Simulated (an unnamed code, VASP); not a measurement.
## Cross-check of BAs between VASP and the unnamed code

Wanted: the spread between two codes on one cell, functional and k mesh.

Main program and level: unnamed code; plane waves, with VASP 6.6.1 beside it; relaxation of cell and atoms at PBE.

## (1) The structure

The structure is cubic, space group F-43m (No. 216). The conventional cell has a = 4.824 Å, b = 4.824 Å, c = 4.824 Å, α = 90.00°, β = 90.00°, γ = 90.00°. Nearest to As lie 4 B at 2.09 Å. B has 4 As at 2.09 Å nearest. Farther neighbours are not listed.

Coordinates:

```cif
data_structure
_symmetry_space_group_name_H-M 'F-43m'
_symmetry_Int_Tables_number 216
_cell_length_a 4.8243
_cell_length_b 4.8243
_cell_length_c 4.8243
_cell_angle_alpha 90.000
_cell_angle_beta 90.000
_cell_angle_gamma 90.000
_cell_volume 112.28
loop_
_atom_site_label
_atom_site_type_symbol
_atom_site_symmetry_multiplicity
_atom_site_Wyckoff_symbol
_atom_site_fract_x
_atom_site_fract_y
_atom_site_fract_z
_atom_site_occupancy
As1 As 4 c 0.25000 0.25000 0.25000 1
B1 B 4 a 0.00000 0.00000 0.00000 1
```

## (2) VASP: relaxation of cell and atoms, PBE

The relaxed volume is the usual yardstick between codes: its relative difference is about their pressure difference at one cell divided by the bulk modulus.

Lines of VASP's logs that name or quote its potential files are left out.

Contents of INCAR:

```
SYSTEM = BAs
PREC = Accurate
ENCUT = 450
EDIFF = 1E-06
NELM = 100
ISMEAR = 0
SIGMA = 0.03
LREAL = .FALSE.
ALGO = Normal
GGA = PE
NBANDS = 10
LORBIT = 11
LWAVE = .FALSE.
LCHARG = .FALSE.
KPAR = 4
IBRION = 2
NSW = 50
ISIF = 3
EDIFFG = -0.004
```

Contents of POSCAR:

```
BAs
1.0
    0.0000000000      2.4121500529      2.4121500529
    2.4121500529      0.0000000000      2.4121500529
    2.4121500529      2.4121500529      0.0000000000
As B
1 1
Direct
    0.7500000000      0.7500000000      0.7500000000
    0.0000000000      0.0000000000      0.0000000000
```

Contents of KPOINTS:

```
Automatic mesh
0
Gamma
8 8 8
0 0 0
```

PAW data sets: As and B (PBE family, release 64).

Command:

```bash
> mpirun -np 4 vasp_std
```

Numbers of over 12 decimals in the logs are rounded to 6 here.

The log of the run:

```text
[banner, memory and clock lines left out]
running    4 mpi-ranks, on    1 nodes
 distrk:  each k-point on    1 cores,    4 groups
 distr:  one band on    1 cores,    1 groups

 POSCAR found type information on POSCAR AsB
 POSCAR found :  2 types and       2 ions
 LDA part: xc-table for (Slater+PW92), standard interpolation
 POSCAR, INCAR and KPOINTS ok, starting setup
 FFT: planning ... GRIDC
 FFT: planning ... GRID_SOFT
 FFT: planning ... GRID
 WAVECAR not read
 entering main loop
       N       E                     dE             d eps       ncg     rms          rms(c)
DAV:   1     0.117003982566E+02    0.11700E+02   -0.34188E+03   580   0.619E+02
DAV:   2    -0.113618445265E+02   -0.23062E+02   -0.22127E+02   802   0.105E+02
DAV:   3    -0.119929639878E+02   -0.63112E+00   -0.62995E+00   688   0.167E+01
DAV:   4    -0.119946658249E+02   -0.17018E-02   -0.17018E-02   722   0.971E-01
DAV:   5    -0.119946687190E+02   -0.28941E-05   -0.28941E-05   666   0.401E-02    0.473E+00
DAV:   6    -0.114660501399E+02    0.52862E+00   -0.15544E+00   626   0.535E+00    0.231E+00
DAV:   7    -0.114137067955E+02    0.52343E-01   -0.17328E-01   702   0.220E+00    0.954E-01
DAV:   8    -0.114073679777E+02    0.63388E-02   -0.20312E-02   642   0.849E-01    0.976E-02
DAV:   9    -0.114076656204E+02   -0.29764E-03   -0.73490E-04   672   0.167E-01    0.562E-02
DAV:  10    -0.114078348264E+02   -0.16921E-03   -0.22367E-04   646   0.960E-02    0.132E-02
DAV:  11    -0.114078405961E+02   -0.57697E-05   -0.62873E-06   720   0.178E-02    0.108E-02
DAV:  12    -0.114078406310E+02   -0.34971E-07   -0.29118E-06   636   0.987E-03
   1 F= -.11407841E+02 E0= -.11407841E+02  d E =-.114078E+02
 curvature:   0.00 expect dE= 0.000E+00 dE for cont linesearch  0.000E+00
 trial: gam= 0.00000 g(F)=  0.314E-47 g(S)=  0.780E-03 ort = 0.000E+00 (trialstep = 0.100E+01)
 search vector abs. value=  0.780E-03
 bond charge predicted
       N       E                     dE             d eps       ncg     rms          rms(c)
DAV:   1    -0.114084892430E+02   -0.64865E-03   -0.15635E-02   640   0.784E-01    0.122E-01
DAV:   2    -0.114081030109E+02    0.38623E-03   -0.67883E-04   626   0.138E-01    0.620E-02
DAV:   3    -0.114079836254E+02    0.11939E-03   -0.24483E-04   622   0.739E-02    0.195E-02
DAV:   4    -0.114079758923E+02    0.77331E-05   -0.14365E-05   664   0.216E-02    0.119E-02
DAV:   5    -0.114079757623E+02    0.13005E-06   -0.11477E-06   366   0.632E-03
   2 F= -.11407976E+02 E0= -.11407976E+02  d E =-.135131E-03
 trial-energy change:   -0.000135  1 .order   -0.000124   -0.000780    0.000533
 step:   0.6067(harm=  0.5943)  dis= 0.00000  next Energy=   -11.408080 (dE=-0.239E-03)
 bond charge predicted
       N       E                     dE             d eps       ncg     rms          rms(c)
DAV:   1    -0.114081628747E+02   -0.18698E-03   -0.24060E-03   634   0.307E-01    0.480E-02
DAV:   2    -0.114081010135E+02    0.61861E-04   -0.10607E-04   616   0.542E-02    0.243E-02
DAV:   3    -0.114080800599E+02    0.20954E-04   -0.37639E-05   620   0.290E-02    0.756E-03
DAV:   4    -0.114080780728E+02    0.19871E-05   -0.22502E-06   614   0.855E-03    0.461E-03
DAV:   5    -0.114080778377E+02    0.23510E-06   -0.17334E-07   322   0.246E-03
   3 F= -.11408078E+02 E0= -.11408078E+02  d E =-.237207E-03
 curvature:  -0.30 expect dE=-0.336E-07 dE for cont linesearch -0.336E-07
 trial: gam= 0.00000 g(F)=  0.422E-46 g(S)=  0.113E-06 ort =-0.939E-05 (trialstep = 0.921E+00)
 search vector abs. value=  0.113E-06
 reached required accuracy - stopping structural energy minimisation
```

OUTCAR, selected parts (step 2):

```text
ion  position               nearest neighbor table
   1  0.750  0.750  0.750-   2 2.09   2 2.09   2 2.09   2 2.09
   2  0.000  0.000  0.000-   1 2.09   1 2.09   1 2.09   1 2.09

  LATTYP: Found a face centered cubic cell.
 ALAT       =     4.8243001058

 Subroutine GETGRP returns: Found 24 space group operations
 (whereof 24 operations were pure point group operations)

The static configuration has the point symmetry T_d .

 Found     29 irreducible k-points:

   k-points           NKPTS =     29   k-points in BZ     NKDIM =     29   number of bands    NBANDS=     10

   dimension x,y,z NGX =    24 NGY =   24 NGZ =   24
   dimension x,y,z NGXF=    48 NGYF=   48 NGZF=   48

   ENCUT  =  450.0 eV  33.07 Ry    5.75 a.u.   5.90  5.90  5.90*2*pi/ulx,y,z

   NELECT =       8.0000    total number of electrons

 k-points in reciprocal lattice and weights: Automatic mesh
   0.00000000  0.00000000  0.00000000       0.002
   0.12500000  0.00000000  0.00000000       0.016
   0.25000000  0.00000000  0.00000000       0.016
   0.37500000  0.00000000  0.00000000       0.016
   0.50000000  0.00000000  0.00000000       0.008
   0.12500000  0.12500000  0.00000000       0.012
   0.25000000  0.12500000  0.00000000       0.047
   0.37500000  0.12500000  0.00000000       0.047
   0.50000000  0.12500000  0.00000000       0.047
[...]
-0.37500000  0.50000000  0.12500000       0.023
  -0.25000000  0.50000000  0.25000000       0.012

 average (electrostatic) potential at core
       1 -49.0205       2 -27.0963

 E-fermi :   6.0128

 k-point     1 :       0.0000    0.0000    0.0000
  band No.  band energies     occupation
      1      -9.3220      2.00000
      2       5.8565      2.00000
      3       5.8565      2.00000
      4       5.8565      2.00000
      5       9.0960      0.00000
      6       9.0960      0.00000
      7       9.0960      0.00000
      8      10.2249      0.00000
      9      15.3175      0.00000
    ...

 k-point     2 :       0.1250    0.0000    0.0000
  band No.  band energies     occupation
      1      -9.0719      2.00000
      2       3.9129      2.00000
      3       5.4298      2.00000
      4       5.4298      2.00000
      5       9.1457      0.00000
      6       9.6584      0.00000
      7       9.6584      0.00000
      8      11.5734      0.00000
      9      16.2409      0.00000
    ...

 k-point     3 :       0.2500    0.0000    0.0000
  band No.  band energies     occupation
      1      -8.3449      2.00000
      2       0.9935      2.00000
      3       4.7353      2.00000
      4       4.7353      2.00000
      5       8.7874      0.00000
      6      10.4478      0.00000
      7      10.4478      0.00000
      8      13.5743      0.00000
      9      17.0179      0.00000
    ...

  Total        0.0012498      0.0012498      0.0012498     -0.0000000      0.0000000      0.0000000
  in kB        0.0716611      0.0716611      0.0716611     -0.0000000      0.0000000      0.0000000
  external PRESSURE =       0.0716611 kB  Pullay stress =       0.0000000 kB

  energy-cutoff  :      450.00
  volume of cell :       27.94
      direct lattice vectors                 reciprocal lattice vectors
    -0.000000000  2.408484920  2.408484920    -0.207599390  0.207599390  0.207599390
     2.408484920 -0.000000000  2.408484920     0.207599390 -0.207599390  0.207599390
     2.408484920  2.408484920 -0.000000000     0.207599390  0.207599390 -0.207599390

 POSITION                                       TOTAL-FORCE (eV/Angst)
 -----------------------------------------------------------------------------------
      3.61273      3.61273      3.61273         0.000000      0.000000      0.000000
      0.00000      0.00000      0.00000        -0.000000     -0.000000     -0.000000
 -----------------------------------------------------------------------------------
    total drift:                               -0.000000     -0.000000     -0.000000

  FREE ENERGIE OF THE ION-ELECTRON SYSTEM (eV)
  ---------------------------------------------------
  free  energy   TOTEN  =       -11.4080778377 eV

  energy  without entropy=      -11.4080778377  energy(sigma->0) =      -11.40807784

 reached required accuracy - stopping structural energy minimisation

 total charge
# of ion       s       p       d       tot
------------------------------------------
    1        1.173   1.643   0.084   2.899
    2        0.656   1.153   0.000   1.809
--------------------------------------------------
tot          1.829   2.796   0.084   4.709

[... 3 further parts left out ...]
```

The gap is read on the k-mesh alone, so it is an upper bound where the band edges lie off the mesh. The run keeps the 24 symmetry operations of its start, so it cannot find a distortion of lower symmetry.

## (3) the unnamed code: relaxation of cell and atoms, PBE

The unnamed code runs on its default PAW (the set named soft_2) files.

The same cell, functional, mesh and smearing now go to the unnamed code, which takes its cutoff from its data sets.

Contents of input.yaml:

```yaml
crystal:
  lattice:
    - [0.0, 2.4121500529, 2.4121500529]
    - [2.4121500529, 0.0, 2.4121500529]
    - [2.4121500529, 2.4121500529, 0.0]
  atoms:
    - { symbol: As, position: [0.75, 0.75, 0.75] }
    - { symbol: B, position: [0.0, 0.0, 0.0] }
hamiltonian:
  xc: pbe
  pseudopotentials: { kind: paw }
kpoints:
  mp_grid: { grid: [8, 8, 8] }
scf:
  occupations: { method: gaussian, width: 0.03 }
relax:
  f_tol: 0.01
  max_steps: 60
  cell: { stress_tol: 0.05 }
output:
  forces: true
  stress: true
  write_density: true
  write_potential: true
  elf: true
  volumetric_format: npy
```

Command:

```bash
> dft run input.yaml --threads 4 --pin off --max-ram 9216MiB --backend cpu --events-out ev --progress --plain --runs-dir out
```

The log of the run:

```text
Engine: dft, aarch64-unknown-linux-gnu
Pseudopotentials: kind: paw
Pseudopotential: As, paw, valence charge 15, recommended cutoff 420 eV (normal), As.paw
Pseudopotential: B, paw, valence charge 3, recommended cutoff 420 eV (normal), B.paw
Functional definition: PBE
  parameter kappa = 0.804
  parameter beta = 0.066725
  exchange = pbe_x(kappa = kappa, mu = beta*pi^2/3)
  correlation = pbe_c(beta = beta)
Crystal: 2 atoms, lattice volume = 28.070 Å³
Basis set: ecut = 420 eV, 537 PW (Γ), exchange–correlation on 48×48×48 points (8 copies of the dense FFT grid, shifted against one another)
Bands: 13, of which v1, the nominal top of the filled ones, is band 9 counted from 1 (8 counted from 0)
Symmetry: 24 space group operations
Space group: F-43m (ITA 216), of the structure as read, at distance tolerance 3.0e-5 Å
k-points: 29 of 512 (time reversal used)
Non-local potential: As, projectors of the file, l = 0: 2, l = 1: 2, l = 2: 3, l = 3: 1
Non-local potential: B, projectors of the file, l = 0: 2, l = 1: 2, l = 2: 1
PAW form: soft (Blöchl's): semilocal exchange-correlation on the pseudo side does not see the compensation charge
PAW one-centre angular grid: As, 590 points (default); XC on 64 Gauss nodes
PAW one-centre angular grid: B, 110 points (default); XC on 64 Gauss nodes
Initial density: superposition of atomic densities (neutral atoms: chi_scale 0, normalization atom), corrected by the library's trained network
Initial wavefunctions: pseudopotential atomic-orbital guess
Functional: x = pbe(κ = 0.804, μ = 0.219515), c = pbe(β = 0.066725)
SCF iter   1: F=—  HF=-5012.101730 eV  |F-HF|=—  |Δ(HF+E_count)|=         —  Δρ=6.96e-4  dr2=5.60e-5  ethr=1.77e-3  ⟨swp⟩=5.8  Hψ=2140  notcnv=0
preconditioner: auto → none  [insulator: Δε(μ)=1.226 eV  Ē_g=12.182 eV  σ=0.030 eV  W_gap=1.00  n_scr=8 (ndim 8)  ℏωp=19.8 eV  f_vac=0.001  D(μ)=0.00/eV (n_scr^D=0)  ε∞_Penn≈3.6]
SCF iter   2: F=—  HF=-5012.101761 eV  |F-HF|=—  |Δ(HF+E_count)|=   3.13e-5  Δρ=4.15e-4  dr2=2.83e-5  ethr=3.11e-7  ⟨swp⟩=2.7  Hψ=903  notcnv=0
SCF iter   3: F=—  HF=-5012.101781 eV  |F-HF|=—  |Δ(HF+E_count)|=   1.97e-5  Δρ=2.37e-4  dr2=3.92e-6  ethr=1.57e-7  ⟨swp⟩=3.0  Hψ=653  notcnv=0
SCF iter   4: F=—  HF=-5012.101806 eV  |F-HF|=—  |Δ(HF+E_count)|=   2.51e-5  Δρ=5.86e-5  dr2=1.39e-6  ethr=2.18e-8  ⟨swp⟩=2.0  Hψ=638  notcnv=0
SCF iter   5: F=—  HF=-5012.101805 eV  |F-HF|=—  |Δ(HF+E_count)|=   6.57e-7  Δρ=1.85e-5  dr2=1.27e-7  ethr=7.74e-9  ⟨swp⟩=2.3  Hψ=633  notcnv=0
SCF iter   6: F=-5012.101805 eV  HF=-5012.101805 eV  |F-HF|=2.10e-8  |Δ(HF+E_count)|=   3.60e-8  Δρ=7.06e-6  dr2=1.68e-8  ethr=5.56e-10  ⟨swp⟩=6.9  Hψ=1802  notcnv=0
SCF 1 converged in 6 iterations: F = -5012.101805 eV  dr2 = 1.68e-8
  greatest PAW one-centre occupation: 0.999 electrons in one spin orbital (limit 2), on the As atom at site 0 (counted from 0), in its partial waves of l = 2
relax step   1: F+E_penalty+E_count = -5012.10180495 eV  Δ(F+E_penalty+E_count) = +0.000e0 eV  max|allowed force component| = 2.594e-16 eV/Å  Δτ_max = 0.0000 Å  P = -1.207 GPa  Ω = 28.070 Å³  (6 SCF iters, dr2 threshold 1.00e-7 eV, accepted)
[...]
relax step   2: F+E_penalty+E_count = -5012.10284471 eV  Δ(F+E_penalty+E_count) = -1.040e-3 eV  max|allowed force component| = 6.893e-17 eV/Å  Δτ_max = 0.0000 Å  P = -0.314 GPa  Ω = 27.876 Å³  energy of the carried Pulay correction = +1.172e-4 eV  (5 SCF iters, dr2 threshold 2.00e-7 eV, accepted)
[...]
relax step   3: F+E_penalty+E_count = -5012.10295118 eV  Δ(F+E_penalty+E_count) = -1.065e-4 eV  max|allowed force component| = 3.441e-17 eV/Å  Δτ_max = 0.0000 Å  P = +0.004 GPa  Ω = 27.809 Å³  energy of the carried Pulay correction = +1.582e-4 eV  (4 SCF iters, dr2 threshold 2.00e-7 eV, accepted)
[...]
relax step   4: F+E_penalty+E_count = -5012.10281808 eV  Δ(F+E_penalty+E_count) = +1.331e-4 eV  max|allowed force component| = 7.517e-17 eV/Å  Δτ_max = 0.0000 Å  P = -0.002 GPa  Ω = 27.809 Å³  stress off target by 1.72e-3 GPa  SCF on the basis re-selected at this cell (its energy is not comparable with the rows above)  (5 SCF iters)
basis re-selected at this cell: Δ(F+E_penalty+E_count) = +1.331e-4 eV, ΔP = -0.006 GPa vs the last step (what re-selecting the basis moved, of the pressure what is left beyond the Pulay correction that the steps carried, after the strain that the cell walked since its last selection, with what the two solves' SCF thresholds leave and, on support functions, any second-order correction that the steps lacked; it is no m [...]
SCF converged after 5 iterations
Free energy (F): -5012.102818 eV
Harris-Foulkes:  -5012.102818 eV  (|F-HF|=5.46e-12)
Internal energy: -5012.102818 eV  (E = F + TS)
E sigma→0 (E₀):  -5012.102818 eV
Fermi energy:    11.414567 eV
--- Per-component energies (eV) ---
  E_band       = -215.098347
  E_kinetic    = 151.213469
  E_local      = -1711.639361  (includes V_loc(G=0)·N_el)
  E_nonlocal   = -657.832536
  E_hartree    = 946.733830
  E_xc         = -111.108256
  E_vxc        = -117.236608  (∫ρ·V_xc dr)
  E_paw        = -1915.283080  (= ΣΔE_a)
  E_vpaw       = 226.929027  (= ΣTr[D̂ρ^β])
  E_aug_tail   = 0.000006  (compensation charges beyond the density's cutoff)
  E_ewald      = -1714.186890
  E_smearing   = -0.000000  (= −TS)
  E_closure    = -0.000000  (closes the sum)
  Σ components = -5012.102818   (vs F -5012.102818, Δ=0.00e0)
--- Forces (eV/Å), atoms counted from 1 ---
  atom   1  As     0.00000000     0.00000000     0.00000000
  atom   2  B     -0.00000000     0.00000000     0.00000000
  max |Σ_I F_I| component: 1.64e-16 eV/Å
--- Stress (GPa, compression-positive) ---
       -0.001720       0.000000      -0.000000
       -0.000000      -0.001720       0.000000
       -0.000000       0.000000      -0.001720
  P = ⅓ Tr σ = -0.0017 GPa (-0.017 kbar)
--- Band table (eV; the first three rows and the last of 29) ---
  k-point 0: bands = [... 5 lower, -4.4142, 10.8067, 10.8067, 10.8067, 14.0623, 14.0623, 14.0623, 15.2252]
  k-point 1: bands = [... 5 lower, -4.1629, 8.8612, 10.3790, 10.3790, 14.1202, 14.6275, 14.6275, 16.5667]
  k-point 2: bands = [... 5 lower, -3.4322, 5.9352, 9.6824, 9.6824, 13.7650, 15.4214, 15.4214, 18.5665]
  k-point 28: bands = [... 5 lower, -0.1876, 2.8462, 5.4480, 5.7379, 16.0674, 16.6378, 17.5784, 17.7279]
--- Relaxed structure (3 steps of the walk, 3 accepted, 1 SCFs on fresh bases) ---
  F+E_penalty+E_count = -5012.10281808 eV   max|allowed force component| = 7.517e-17 eV/Å   (the final SCF, on the basis selected at the relaxed cell)
  cell:  # Å, volume = 27.8089 Å³
    - [0, 2.404647, 2.404647]
    - [2.404647, 0, 2.404647]
    - [2.404647, 2.404647, 0]
  atoms:
    - { symbol: As, position: [0.75, 0.75, 0.75] }
    - { symbol: B, position: [0, 0, 0] }
```

Run time: 1.4 s. Hardware: 4 threads of Arm Neoverse V1, shared host; peak memory 0.31 GiB.

## (4) Side by side

Known differences besides the PAW data sets themselves: both relaxations stop at a tolerance, which leaves soft axes loose, and VASP keeps its plane-wave basis; the data sets hold 18 valence electrons in the unnamed code (default PAW (the set named soft_2) files) and 8 in VASP; the cutoff is 420 eV in the unnamed code and 450 eV in VASP; VASP leaves aspherical gradient terms in its spheres out (LASPH is not set), the unnamed code keeps them; the unnamed code adds a Pulay correction to the stress that steers its cell, VASP none. Total energies have different zeros and are not compared.

Compared:

```csv
quantity,unnamed code,VASP,difference
volume (Å³),27.81,27.94,-0.48 %
"edge a after relaxation, in the typed setting (Å)",3.401,3.406,-0.16 %
```

The walks stopped with 0.00 GPa left in the unnamed code and 0.01 GPa in VASP; each walk ends within a tolerance, so the volume difference is uncertain by about these residues over the bulk modulus, most in soft cells.

## (5) Outcome

- difference in volume (relaxation of cell and atoms, PBE): -0.48 %

**Reading.** The difference in volume is -0.48 % (relaxation of cell and atoms, PBE), within the 1.2 % picked in this series as the mark of a large difference, as far as the stopping tolerances let one tell. Differences of this kind measure data sets and numerical settings, not the functional's error against experiment.

[Lines on the potential files, build, host, timing and source positions are cut from VASP's logs without a mark.]

[Logs are printed without paths, hosts, clocks, repeated set-up lines and the standing remarks that a program may print on its own settings, such as how far it seeks lower states.]

[Hosts, paths, dates, database ids (printed as entryN), source tags and the programs' standing remarks are cut or masked in the printed files.]
